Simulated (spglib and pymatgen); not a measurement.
**Cs₂NaCrCl₆ in Fm-3m**

Space group Fm-3m (No. 225); a = b = c = 10.4706 Å, α = β = γ = 90.00°

| atom | site | symmetry | x | y | z |
|---|---|---|---|---|---|
| Cs | 8c | -43m | 0.2500 | 0.2500 | 0.2500 |
| Na | 4b | m-3m | 0.5000 | 0.5000 | 0.5000 |
| Cr | 4a | m-3m | 0.0000 | 0.0000 | 0.0000 |
| Cl | 24e | 4m.m | 0.0000 | 0.0000 | 0.2278 |

Question: Generate every atomic position in the conventional cell.

Answer: 40 atoms, in fractional coordinates:

| atom | x | y | z |
|---|---|---|---|
| Cs | 0.2500 | 0.2500 | 0.2500 |
| Cs | 0.2500 | 0.2500 | 0.7500 |
| Cs | 0.2500 | 0.7500 | 0.2500 |
| Cs | 0.2500 | 0.7500 | 0.7500 |
| Cs | 0.7500 | 0.2500 | 0.2500 |
| Cs | 0.7500 | 0.2500 | 0.7500 |
| Cs | 0.7500 | 0.7500 | 0.2500 |
| Cs | 0.7500 | 0.7500 | 0.7500 |
| Na | 0.0000 | 0.0000 | 0.5000 |
| Na | 0.0000 | 0.5000 | 0.0000 |
| Na | 0.5000 | 0.0000 | 0.0000 |
| Na | 0.5000 | 0.5000 | 0.5000 |
| Cr | 0.0000 | 0.0000 | 0.0000 |
| Cr | 0.0000 | 0.5000 | 0.5000 |
| Cr | 0.5000 | 0.0000 | 0.5000 |
| Cr | 0.5000 | 0.5000 | 0.0000 |
| Cl | 0.0000 | 0.0000 | 0.2278 |
| Cl | 0.0000 | 0.0000 | 0.7722 |
| Cl | 0.0000 | 0.2278 | 0.0000 |
| Cl | 0.0000 | 0.2722 | 0.5000 |
| Cl | 0.0000 | 0.5000 | 0.2722 |
| Cl | 0.0000 | 0.5000 | 0.7278 |
| Cl | 0.0000 | 0.7278 | 0.5000 |
| Cl | 0.0000 | 0.7722 | 0.0000 |
| Cl | 0.2278 | 0.0000 | 0.0000 |
| Cl | 0.2278 | 0.5000 | 0.5000 |
| Cl | 0.2722 | 0.0000 | 0.5000 |
| Cl | 0.2722 | 0.5000 | 0.0000 |
| Cl | 0.5000 | 0.0000 | 0.2722 |
| Cl | 0.5000 | 0.0000 | 0.7278 |
| Cl | 0.5000 | 0.2278 | 0.5000 |
| Cl | 0.5000 | 0.2722 | 0.0000 |
| Cl | 0.5000 | 0.5000 | 0.2278 |
| Cl | 0.5000 | 0.5000 | 0.7722 |
| Cl | 0.5000 | 0.7278 | 0.0000 |
| Cl | 0.5000 | 0.7722 | 0.5000 |
| Cl | 0.7278 | 0.0000 | 0.5000 |
| Cl | 0.7278 | 0.5000 | 0.0000 |
| Cl | 0.7722 | 0.0000 | 0.0000 |
| Cl | 0.7722 | 0.5000 | 0.5000 |

Coordinates from mp-1205696 of the Materials Project (computed, not measured). By spglib and pymatgen, symprec 0.01 Å.
